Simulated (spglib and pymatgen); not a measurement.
```yaml
crystal:
  lattice:
    - [-4.96197, 4.96197, 1.57856]
    - [4.96197, -4.96197, 1.57856]
    - [4.96197, 4.96197, -1.57856]
  atoms:
    - { symbol: Rb, position: [0.00000, 0.00000, 0.00000] }
    - { symbol: Ru, position: [0.33544, 0.14879, 0.48423] }
    - { symbol: Ru, position: [0.66456, 0.85121, 0.51577] }
    - { symbol: Ru, position: [0.85121, 0.33544, 0.18665] }
    - { symbol: Ru, position: [0.14879, 0.66456, 0.81335] }
    - { symbol: O, position: [0.29669, 0.34758, 0.64427] }
    - { symbol: O, position: [0.70331, 0.65242, 0.35573] }
    - { symbol: O, position: [0.65242, 0.29669, 0.94911] }
    - { symbol: O, position: [0.34758, 0.70331, 0.05089] }
    - { symbol: O, position: [0.04465, 0.34399, 0.38864] }
    - { symbol: O, position: [0.95535, 0.65601, 0.61136] }
    - { symbol: O, position: [0.65601, 0.04465, 0.70066] }
    - { symbol: O, position: [0.34399, 0.95535, 0.29934] }
```

Q: Write the same structure as an XYZ file.

A: 
```xyz
13
Lattice="-4.9620 4.9620 1.5786 4.9620 -4.9620 1.5786 4.9620 4.9620 -1.5786" Properties=species:S:1:pos:R:3 pbc="T T T"
Rb     0.0000     0.0000     0.0000
Ru     1.4766     3.3289     0.0000
Ru     3.4854     1.6331     1.5786
Ru    -1.6331     3.4854     1.5786
Ru     6.5951     1.4766     0.0000
O      3.4494     2.9443     0.0000
O      1.5126     2.0176     1.5786
O      2.9443     6.4746     0.0000
O      2.0176    -1.5126     1.5786
O      3.4137     0.4431     0.0000
O      1.5482     4.5189     1.5786
O      0.4431     6.5102     0.0000
O      4.5189    -1.5482     1.5786
```

Structure: Materials Project mp-1209548, relaxed with DFT. Analysis: spglib and pymatgen, 0.01 Å.
